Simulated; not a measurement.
The crystal is SbAs (honeycomb monolayer).

The cell holds 2 atoms: 1 As and 1 Sb. Cell: a = 3.831 Å, b = 3.831 Å, c = 26.200 Å, α = 90.0°, β = 90.0°, γ = 120.0°. Vacuum lies along c.

```xyz
2
Lattice="3.8314 0.0000 0.0000 -1.9157 3.3181 0.0000 0.0000 0.0000 26.2000" Properties=species:S:1:pos:R:3
As    0.0000    2.2120   13.8574
Sb    1.9157    1.1060   12.3426
```

The structure was relaxed with PBE-D3(BJ). The runs that relaxed it are not among those shown. Spin-orbit coupling is left out unless a run names it.

Gaps computed with an electronic-structure code without a self-energy: PBE 1.43 eV.

What gap should G0W0 on PBE give (6×6×1 mesh, 491 empty bands, screening to 75 eV, PAW set soft_1 files)?

About 2.22 eV: on its mesh the run moves the gap from 1.43 eV by +0.79 eV. Bands and cutoff are finite, so the gap is not at the basis limit. The miss can reach some tenths of an eV and take either sign; the mesh is an error of its own. The mesh in the plane is coarse for a sheet; gap and any exciton binding can still move on denser ones. The many-body steps are scalar-relativistic: spin-orbit coupling is not in them.

Wall times in the study that this comes from, which may hold more runs than are used here (PBE, SbAs, 2 atoms, k-mesh 6×6×1, cutoff 420 eV), all on 4 threads of Arm Neoverse V1, shared host:

| run | empty bands | screening cutoff | frequencies | wall time |
| --- | --- | --- | --- | --- |
| SCF and bands | – | – | – | 3.8 s |
| G0W0 | 491 | 75 eV | contour deformation | 4.8 min |

[Paths, hosts, dates, memory and timing lines, banners, echoed tables and standing remarks are left out of the program output.]

[Logs are printed without paths, hosts, clocks, repeated set-up lines and the standing remarks that a program may print on its own settings, such as how far it seeks lower states.]

[Runs of the session that timed out or met a known fault of the program may be left out.]

[Cells called generated may have been cut or substituted from an entry of the Crystallography Open Database or the Materials Project.]

[Hosts, paths, dates, database ids (printed as entryN), source tags and the programs' standing remarks are cut or masked in the printed files.]
